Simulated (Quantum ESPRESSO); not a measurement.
Rb2AlInF6, space group Fm-3m (No. 225):

```yaml
crystal:
  lattice:
    - [0.00000, 4.49583, 4.49583]
    - [4.49583, 0.00000, 4.49583]
    - [4.49583, 4.49583, 0.00000]
  atoms:
    - { symbol: Rb, position: [0.25000, 0.25000, 0.25000] }
    - { symbol: Rb, position: [0.75000, 0.75000, 0.75000] }
    - { symbol: Al, position: [0.00000, 0.00000, 0.00000] }
    - { symbol: In, position: [0.50000, 0.50000, 0.50000] }
    - { symbol: F, position: [0.20514, 0.20514, 0.79486] }
    - { symbol: F, position: [0.79486, 0.79486, 0.20514] }
    - { symbol: F, position: [0.79486, 0.20514, 0.20514] }
    - { symbol: F, position: [0.20514, 0.79486, 0.79486] }
    - { symbol: F, position: [0.20514, 0.79486, 0.20514] }
    - { symbol: F, position: [0.79486, 0.20514, 0.79486] }
```
Geometry: a computed entry of the Materials Project; it was not checked against measured cells. It is Rb2AlInF6 in Fm-3m; whether this form has been observed was not checked. Stability against distortions was not tested.

```json
[
 {"site": "Rb", "Wyckoff letter": "c", "site symmetry": "-43m"},
 {"site": "Al", "Wyckoff letter": "a", "site symmetry": "m-3m"},
 {"site": "In", "Wyckoff letter": "b", "site symmetry": "m-3m"},
 {"site": "F", "Wyckoff letter": "e", "site symmetry": "4mm"}
]
```

Cores are frozen. Against all-electron runs on small test molecules, this scheme's |Vzz| missed by −6 to +4 % (−29 % in KF) on F.

Problem. Where does symmetry force the field gradient to vanish or to be axial, and what does PBE PAW (JTH datasets; density from pw.x of a modified build of Quantum ESPRESSO, gradients reconstructed from it by a script) give?

Solution. 
```json
[
 {"site": "Rb", "by symmetry": "vanishes (cubic site)", "Vzz (a.u.)": "0", "η_Q": "–"},
 {"site": "Al", "by symmetry": "vanishes (cubic site)", "Vzz (a.u.)": "0", "η_Q": "–"},
 {"site": "In", "by symmetry": "vanishes (cubic site)", "Vzz (a.u.)": "0", "η_Q": "–"},
 {"site": "F", "by symmetry": "axial, η = 0 (an axis of order 3 or more)", "Vzz (a.u.)": "0.718", "η_Q": "0.00"}
]
```
